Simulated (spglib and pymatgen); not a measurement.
Total pair distribution g(r) of the ideal crystal, all pairs weighted alike, broadened by a Gaussian of σ = 0.08 Å:

```
r (Å) | g(r)
      1.9 |  0.00
      2.0 | # 0.22
      2.1 | ############## 2.11
      2.2 | ########################### 4.24
      2.3 | ############ 1.80
      2.4 | # 0.17
      2.5 | # 0.17
      2.6 | ####### 1.02
      2.7 | ######### 1.32
      2.8 | ## 0.36
      2.9 | ## 0.28
      3.0 | ############### 2.30
      3.1 | ############################## 4.65
      3.2 | ############## 2.18
      3.3 | ## 0.24
      3.4 |  0.01
      3.5 |  0.00
      3.6 |  0.00
      3.7 |  0.00
      3.8 |  0.00
      3.9 |  0.03
      4.0 | ### 0.40
      4.1 | ######## 1.18
      4.2 | ####### 1.03
      4.3 | ############### 2.33
      4.4 | ####################### 3.60
      4.5 | ######### 1.42
      4.6 | #### 0.56
      4.7 | ## 0.37
      4.8 | #### 0.68
      4.9 | ########## 1.51
      5.0 | ###### 1.00
      5.1 | # 0.19
      5.2 | ## 0.26
      5.3 | ######## 1.22
      5.4 | ########## 1.55
      5.5 | ###### 0.89
      5.6 | ##### 0.81
      5.7 | ####### 1.04
      5.8 | ######## 1.19
      5.9 | ## 0.37
      6.0 | # 0.17
```

Q: Which structure gives this pair distribution?
(A) TmIn5Rh, P4/mmm (No. 123), a = b = 4.6235 Å, c = 7.3787 Å, α = β = γ = 90.00°
(B) Tm2(NiB2)3, Cmmm (No. 65), a = 7.6776 Å, b = 8.6229 Å, c = 3.4521 Å, α = β = γ = 90.00°
(C) Tm(SiRh)2, I4/mmm (No. 139), a = b = 4.0179 Å, c = 9.8791 Å, α = β = γ = 90.00°
(D) TmB2Rh3, P6/mmm (No. 191), a = b = 5.3421 Å, c = 3.1401 Å, α = β = 90.00°, γ = 120.00°

A: D, TmB2Rh3, P6/mmm (No. 191), a = b = 5.3421 Å, c = 3.1401 Å, α = β = 90.00°, γ = 120.00°

Other candidates: Tm(SiRh)2, DFT-relaxed, Materials Project mp-8528; TmIn5Rh, DFT-relaxed, Materials Project mp-1206161; Tm2(NiB2)3, DFT-relaxed, Materials Project mp-1102968.

Structure: Materials Project mp-1076960, relaxed with DFT. By spglib and pymatgen, symprec 0.01 Å.
